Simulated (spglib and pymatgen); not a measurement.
An unreduced description of a crystal follows.

```xyz
4
Lattice="-3.4250 -1.1098 4.3931 -0.5249 5.1788 -4.0728 -0.1461 -3.7669 0.5918" Properties=species:S:1:pos:R:3 pbc="T T T"
F     -1.6642    -3.6583     2.3022
F     -2.9406    -1.4998     3.4237
F     -0.9381    -1.9985     0.7440
Lu    -1.5636    -0.2389    -0.5133
```

Task: What is the symmetry of this crystal? Give space group, standard cell and sites.

Result: Trigonal, point group -3m, Pearson symbol hP4; the primitive cell holds 4 atoms. Sites, in one of the equivalent choices of origin:

Space group P-3m1 (No. 164); a = b = 3.816 Å, c = 4.207 Å, α = β = 90.00°, γ = 120.00°

| atom | site | symmetry | x | y | z |
|---|---|---|---|---|---|
| Lu | 1b | -3m. | 0.0000 | 0.0000 | 0.5000 |
| F | 2d | 3m. | 0.6667 | 0.3333 | 0.3900 |
| F | 1a | -3m. | 0.0000 | 0.0000 | 0.0000 |

Coordinates from mp-1207204 of the Materials Project (computed, not measured). By spglib and pymatgen, symprec 0.01 Å.
